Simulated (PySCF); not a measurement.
Gas-phase reaction: 3 CH₃SiH₃ + 3 CH = 2 (CH₃)₃SiH + SiH

Computed with PySCF and rigid-rotor harmonic-oscillator thermochemistry at 1 bar. † marks an energy on the PBE0/def2-TZVP geometry and frequencies. Open shells (unrestricted): CH (multiplicity 2, electronic degeneracy 4), SiH (multiplicity 2, electronic degeneracy 4); the rest are closed-shell singlets. Spin-orbit splitting is ignored; it lowers the true energy and changes the entropy of CH, SiH. B3LYP is the form with VWN-RPA correlation. The harmonic model lacks anharmonicity and excited electronic states, which grow with temperature; levels with a mode under 35 cm⁻¹ are left out. Internal rotation in CH₃SiH₃, (CH₃)₃SiH is treated as a harmonic vibration of one conformer, which makes the entropy rough. Warning, spin contamination: CH (B3LYP/def2-TZVP†, BLYP/def2-TZVP†, PBE0/def2-SVP†, LDA/def2-TZVP†, ωB97M-V/def2-TZVP†).

ΔH° and ΔS° at 298 K: B3LYP/def2-TZVP† -1581 kJ, -454 J/K; BLYP/def2-TZVP† -1561 kJ, -454 J/K; PBE0/def2-SVP† -1714 kJ, -454 J/K; LDA/def2-TZVP† -1948 kJ, -454 J/K; ωB97M-V/def2-TZVP† -1642 kJ, -454 J/K.

Task: With the heat capacities included, give log10 K (1 bar) at 500, 600, 1400, 1600, 1800 K from B3LYP/def2-TZVP†, BLYP/def2-TZVP†, PBE0/def2-SVP†, LDA/def2-TZVP†, ωB97M-V/def2-TZVP†.

Result: 
```
T (K)  B3LYP/def2-TZVP†  BLYP/def2-TZVP†  PBE0/def2-SVP†  LDA/def2-TZVP†  ωB97M-V/def2-TZVP†
-----  ----------------  ---------------  --------------  --------------  ------------------
500               141.4            139.3           155.3           179.7               147.7
600               113.8            112.1           125.4           145.7               119.1
1400               35.1             34.4            40.1            48.8                37.4
1600               27.8             27.2            32.2            39.8                29.8
1800               22.1             21.5            26.0            32.8                23.9
```
